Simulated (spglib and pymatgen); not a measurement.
# Dy2CoGe6 in Amm2

Space group Amm2 (No. 38); a = 4.066 Å, b = 4.003 Å, c = 21.405 Å, α = 90.00°, β = 90.00°, γ = 90.00°

| atom | site | symmetry | x | y | z |
|---|---|---|---|---|---|
| Dy | 2b | mm2 | 0.5000 | 0.5000 | 0.7221 |
| Dy | 2b | mm2 | 0.5000 | 0.5000 | 0.3865 |
| Co | 2a | mm2 | 0.0000 | 0.0000 | 0.4452 |
| Ge | 2b | mm2 | 0.5000 | 0.5000 | 0.9999 |
| Ge | 2b | mm2 | 0.5000 | 0.5000 | 0.1171 |
| Ge | 2a | mm2 | 0.0000 | 0.0000 | 0.0010 |
| Ge | 2a | mm2 | 0.0000 | 0.0000 | 0.1188 |
| Ge | 2a | mm2 | 0.0000 | 0.0000 | 0.3388 |
| Ge | 2a | mm2 | 0.0000 | 0.0000 | 0.7635 |

The cell is strained by +3 % along [111]; perpendicular directions and fractional coordinates are kept.

**Question.** Give the symmetry of the changed crystal and its independent sites.

**Answer.** Triclinic, point group 1 (order 1, from 4), Pearson symbol aP9. Geometry alone; nothing is said of energy. Sites in one of the equivalent settings:

Space group P1 (No. 1); a = 4.007 Å, b = 4.070 Å, c = 11.163 Å, α = 90.57°, β = 99.75°, γ = 90.12°

| atom | site | symmetry | x | y | z |
|---|---|---|---|---|---|
| Dy | 1a | 1 | 0.2221 | 0.5000 | 0.4442 |
| Dy | 1a | 1 | 0.8865 | 0.5000 | 0.7730 |
| Co | 1a | 1 | 0.4452 | 0.0000 | 0.8904 |
| Ge | 1a | 1 | 0.4999 | 0.5000 | 0.9998 |
| Ge | 1a | 1 | 0.6171 | 0.5000 | 0.2342 |
| Ge | 1a | 1 | 0.0010 | 0.0000 | 0.0020 |
| Ge | 1a | 1 | 0.1188 | 0.0000 | 0.2376 |
| Ge | 1a | 1 | 0.3388 | 0.0000 | 0.6776 |
| Ge | 1a | 1 | 0.7635 | 0.0000 | 0.5270 |

The structure is the DFT-relaxed one (GGA, GGA+U or r2SCAN) of Materials Project entry mp-1206031. Worked out with spglib and pymatgen to 0.01 Å.
